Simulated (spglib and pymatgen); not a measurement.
## TaH$_{2}$: a form to analyse

A powder of TaH2 is cubic.

Simulated powder pattern, Ag Kα, λ = 0.560885 Å (kinematic, ideal powder, no thermal factors, no anomalous dispersion; the 18 strongest lines at most, above 1 %, up to 2θ = 30°):

```tsv
2θ (°)	I/Imax (%)
12.35	100
14.27	51
20.23	42
23.77	51
24.85	15
28.77	7.2
```

Question: Index the lines and give the lattice centring and cell parameters.

Answer: With 1/d² = (h² + k² + l²)/a², the values of sin²θ stand in the ratios 3 : 4 : 8 : 11 : 12 : 16. Centring F, a = 4.5160 Å, b = 4.5160 Å, c = 4.5160 Å, α = 90.00°, β = 90.00°, γ = 90.00°. Lines: 12.35° (111), 14.27° (200), 20.23° (220), 23.77° (311), 24.85° (222), 28.77° (400). The structure behind the pattern has space group Fm-3m (No. 225); the lines alone need not fix it.

Coordinates from mp-24723 of the Materials Project (computed, not measured). By spglib and pymatgen, symprec 0.01 Å.
